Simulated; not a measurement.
# Quick settings and what they miss: LaN (P1, 4 atoms in the cell)

Self-consistent single point.

```
LaN
1.0
    4.45848     0.00000     0.00000
    0.00000     4.45848     0.00000
    0.00000     0.00000     3.75611
La N
2 2
Direct
  0.49835   0.99667   0.26270
  0.01007   0.49982   0.72780
  0.49813   0.49384   0.99952
  0.99346   0.00966   0.00997
```

Method of the run: LDA (PW92), PAW files made with PBE (plane waves).

Base settings: basis.ecutwfc = 420 eV; kpoints.mp_grid.grid = 6 6 7; hamiltonian.xc = lda; hamiltonian.pseudopotentials = {kind: paw} (the program's default PAW files); scf.occupations.method = gaussian; scf.occupations.width = 0.01 eV.

Tight run (finer mesh or higher cutoff; not a proven limit): basis.ecutwfc: 420 eV → 590 eV; kpoints.mp_grid.grid: 6 6 7 → 9 9 10; scf.convergence.dr2_threshold: default (1e-07 eV) → 1e-09 eV. It gave top of the valence band (on the code's own zero) 11.44 eV; gap on the k-point mesh 1.58 eV; pressure -7.58 GPa; largest force (vector length) 0.769 eV/Å.

Quick runs, as changes from the base:
- A: the base itself
- B: basis.ecutwfc: 420 eV → 210 eV; kpoints.mp_grid.grid: 6 6 7 → 4 4 4; hamiltonian.xc: lda → pbesol; scf.occupations.method: gaussian → cold; scf.occupations.width: 0.01 eV → 0.5 eV; width narrowed by the program to 0.1780 eV [PBEsol]
- C: basis.ecutwfc: 420 eV → 250 eV; kpoints.mp_grid.grid: 6 6 7 → 3 3 3
- D: basis.ecutwfc: 420 eV → 250 eV; kpoints.mp_grid.grid: 6 6 7 → 1 1 1; kpoints.mp_grid.shift: default → 0.5 0.5 0.5; scf.convergence.dr2_threshold: default (1e-07 eV) → 0.0001 eV
- E: kpoints.mp_grid.grid: 6 6 7 → 4 4 4; kpoints.mp_grid.shift: default → 0.5 0.5 0.5; scf.convergence.dr2_threshold: default (1e-07 eV) → 0.0001 eV
- F: basis.ecutwfc: 420 eV → 210 eV; kpoints.mp_grid.grid: 6 6 7 → 8 8 8; hamiltonian.xc: lda → pbesol; kpoints.mp_grid.shift: default → 0.5 0.5 0.5 [PBEsol]
- G: kpoints.mp_grid.grid: 6 6 7 → 4 4 4; hamiltonian.xc: lda → b3lyp [B3LYP]
- H: kpoints.mp_grid.grid: 6 6 7 → 2 2 2; hamiltonian.xc: lda → hse06 [HSE06]

Dashes: time of A, B, C, D, E, F, under 30 s; energy of B, F, G, H, another energy zero; count of G, H, another kind of functional, whose work the count does not hold.

Gaps are read on each run's own mesh, which may miss the band edges.

† marks runs with another functional, U, potentials or spin treatment: their distance from the tight run is not a convergence error alone.

The count of work is k-points × plane waves × bands × iterations; it is no time. Core times come from one kind of shared machine and are given to one figure; runs under 30 s give none.

Pressures in the table are the program's without its Pulay estimate, at a fixed set of plane waves; the tight run's value above holds the estimate.

The starting cell comes from a database of computed structures (which also holds hypothetical and non-ambient phases and stackings), without a prior relaxation at this level. Its atoms were displaced at random from the sites of space group no. 129. In the base run, with a pressure of about -8 GPa the cell is away from its equilibrium volume at this level.

```
run  energy less tight (meV/atom)  pressure less tight (GPa)  largest miss in a force vector (eV/Å)  gap on the mesh less tight (eV)  count of work / tight  core time / tight (rough)
---  ----------------------------  -------------------------  -------------------------------------  -------------------------------  ---------------------  -------------------------
A                             2.0                      -0.20                                  0.001                            0.019                   0.14                          –
B†                              –                     -40.88                                  0.354                           -0.279                  0.025                          –
C                           642.7                     -21.94                                  0.393                            0.049                 0.0079                          –
D                          1547.2                      -5.19                                  8.761                            1.339                0.00037                          –
E                             3.1                      -0.16                                  0.014                            0.540                  0.026                          –
F†                              –                     -40.67                                  0.310                           -0.137                   0.10                          –
G†                              –                       9.06                                  0.188                            1.354                      –                          1
H†                              –                       4.84                                  0.599                            1.113                      –                        0.3
```

Among the runs at the tight run's level, the energy misses run from 2.0 to 1547.2 meV/atom.

Keys are those of the program.
